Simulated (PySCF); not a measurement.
Gas-phase reaction: 2 HI + 2 Cl = 2 ICl + H₂

Method: PySCF energies (xtb for GFN2) plus ideal-gas RRHO corrections (1 bar). † marks an energy on the PBE0/def2-TZVP geometry and frequencies; other levels use their own. MP2 and CCSD(T) freeze the core. Open shells (unrestricted): Cl (multiplicity 2); the rest are closed-shell singlets. GFN2 has no spin-polarisation term. Spin-orbit splitting is ignored; it lowers the true energy and changes the entropy of Cl. B3LYP is the form with VWN-RPA correlation. I: scalar-relativistic def2 core potential, no spin-orbit coupling. MP2 isn't extrapolated to the basis-set limit. CCSD(T) isn't extrapolated to the basis-set limit.

```csv
level,"ΔH°(298 K), kJ"
B3LYP/def2-TZVP†,-239
BLYP/def2-TZVP†,…
CCSD(T)/def2-TZVPP†,-210
GFN2-xTB,…
M06-2X/def2-TZVP†,-259
MP2/def2-SVP†,-154
MP2/def2-TZVPP†,-234
PBE/def2-SVP,…
PBE0/def2-SVP†,-206
r2SCAN/def2-TZVP†,…
LDA/def2-TZVP†,-341
```

Problem. What belongs in the gaps?

Solution. 
- BLYP/def2-TZVP†, ΔH°(298 K), kJ: -256
- GFN2-xTB, ΔH°(298 K), kJ: -270
- PBE/def2-SVP, ΔH°(298 K), kJ: -248
- r2SCAN/def2-TZVP†, ΔH°(298 K), kJ: -255
